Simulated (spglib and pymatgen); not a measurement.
## LiNdSe₂ in I4₁/amd

Space group I4₁/amd, origin choice 1 (No. 141); a = b = 5.8574 Å, c = 11.8086 Å, α = β = γ = 90.00°

```csv
atom,site,symmetry,x,y,z
Li,4b,-4m2,0.0000,0.0000,0.5000
Nd,4a,-4m2,0.0000,0.0000,0.0000
Se,8e,2mm.,0.0000,0.0000,0.2497
```

Q: Expand the sites to the full conventional cell.

A: 16 atoms, in fractional coordinates:

```csv
atom,x,y,z
Li,0.0000,0.0000,0.5000
Li,0.0000,0.5000,0.7500
Li,0.5000,0.0000,0.2500
Li,0.5000,0.5000,0.0000
Nd,0.0000,0.0000,0.0000
Nd,0.0000,0.5000,0.2500
Nd,0.5000,0.0000,0.7500
Nd,0.5000,0.5000,0.5000
Se,0.0000,0.0000,0.2497
Se,0.0000,0.0000,0.7503
Se,0.0000,0.5000,0.0003
Se,0.0000,0.5000,0.4997
Se,0.5000,0.0000,0.5003
Se,0.5000,0.0000,0.9997
Se,0.5000,0.5000,0.2503
Se,0.5000,0.5000,0.7497
```

The structure is the DFT-relaxed one (GGA, GGA+U or r2SCAN) of Materials Project entry mp-37605. (spglib and pymatgen; tolerance 0.01 Å.)
